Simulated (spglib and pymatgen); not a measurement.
```
CELL_PARAMETERS angstrom
      6.73723     0.00000     0.00000
      0.00000     7.15358     0.00000
      0.00000     0.00000     9.95377
ATOMIC_POSITIONS crystal
  K  0.98728 0.25000 0.38065
  K  0.01272 0.75000 0.61935
  K  0.51272 0.75000 0.88065
  K  0.48728 0.25000 0.11935
  Al 0.50000 0.00000 0.50000
  Al 0.00000 0.00000 0.00000
  Al 0.00000 0.50000 0.00000
  Al 0.50000 0.50000 0.50000
  Cu 0.31320 0.25000 0.76206
  Cu 0.68680 0.75000 0.23794
  Cu 0.18680 0.75000 0.26206
  Cu 0.81320 0.25000 0.73794
  F  0.61552 0.00748 0.33414
  F  0.38448 0.99252 0.66586
  F  0.88448 0.99252 0.83414
  F  0.11552 0.00748 0.16586
  F  0.11552 0.49252 0.16586
  F  0.88448 0.50748 0.83414
  F  0.38448 0.50748 0.66586
  F  0.61552 0.49252 0.33414
  F  0.73799 0.05521 0.57503
  F  0.26201 0.94479 0.42497
  F  0.76201 0.94479 0.07503
  F  0.23799 0.05521 0.92497
  F  0.23799 0.44479 0.92497
  F  0.76201 0.55521 0.07503
  F  0.26201 0.55521 0.42497
  F  0.73799 0.44479 0.57503
  F  0.07215 0.25000 0.66364
  F  0.92785 0.75000 0.33636
  F  0.42785 0.75000 0.16364
  F  0.57215 0.25000 0.83636
  F  0.43573 0.25000 0.48452
  F  0.56427 0.75000 0.51548
  F  0.06427 0.75000 0.98452
  F  0.93573 0.25000 0.01548
```

Question: Find the space group, the conventional cell and the occupied Wyckoff positions.

Answer: Orthorhombic, point group mmm, Pearson symbol oP36; the primitive cell holds 36 atoms. Sites, in one of the equivalent choices of origin:

Space group Pnma (No. 62); a = 6.7372 Å, b = 7.1536 Å, c = 9.9538 Å, α = β = γ = 90.00°

```
atom  site  symmetry       x       y       z
----  ----  --------  ------  ------  ------
K       4c       .m.  0.4873  0.2500  0.1194
Al      4a        -1  0.0000  0.0000  0.0000
Cu      4c       .m.  0.1868  0.7500  0.2621
F       8d         1  0.1155  0.0075  0.1659
F       8d         1  0.2380  0.0552  0.9250
F       4c       .m.  0.0721  0.2500  0.6636
F       4c       .m.  0.4357  0.2500  0.4845
```

Structure: Materials Project mp-18124, relaxed with DFT. (spglib and pymatgen; tolerance 0.01 Å.)
